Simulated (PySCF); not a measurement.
Gas-phase reaction: SeF6 + 2 H → H2Se + 3 F2

Computed with PySCF (xtb for GFN2) and rigid-rotor harmonic-oscillator thermochemistry at 1 bar. † marks an energy on the PBE0/def2-TZVP geometry and frequencies; other levels use their own. 6-31G* has spherical d functions here. Open shells (unrestricted): H (multiplicity 2); the rest are closed-shell singlets. GFN2 has no spin-polarisation term. B3LYP is the form with VWN-RPA correlation. Se: all electrons, no relativistic terms. The harmonic model lacks anharmonicity and excited electronic states, which grow with temperature; levels with a mode under 35 cm⁻¹ are left out.

ΔH° and ΔS° at 298 K: B3LYP/6-31G* 630 kJ, 276 J/K; GFN2-xTB 489 kJ, 252 J/K; M06-2X/def2-TZVP† 827 kJ, 281 J/K.

**Question.** With the heat capacities included, give log10 K (1 bar) at 500, 1000, 1400, 1600, 2500 K from B3LYP/6-31G*, GFN2-xTB, M06-2X/def2-TZVP†.

**Answer.** 
```json
[
 {"T (K)": "500", "B3LYP/6-31G*": "-51.6", "GFN2-xTB": "-38.1", "M06-2X/def2-TZVP†": "-71.8"},
 {"T (K)": "1000", "B3LYP/6-31G*": "-19.5", "GFN2-xTB": "-13.5", "M06-2X/def2-TZVP†": "-29.5"},
 {"T (K)": "1400", "B3LYP/6-31G*": "-10.7", "GFN2-xTB": "-6.7", "M06-2X/def2-TZVP†": "-17.6"},
 {"T (K)": "1600", "B3LYP/6-31G*": "-7.9", "GFN2-xTB": "-4.7", "M06-2X/def2-TZVP†": "-14.0"},
 {"T (K)": "2500", "B3LYP/6-31G*": "-1.3", "GFN2-xTB": "0.3", "M06-2X/def2-TZVP†": "-5.0"}
]
```
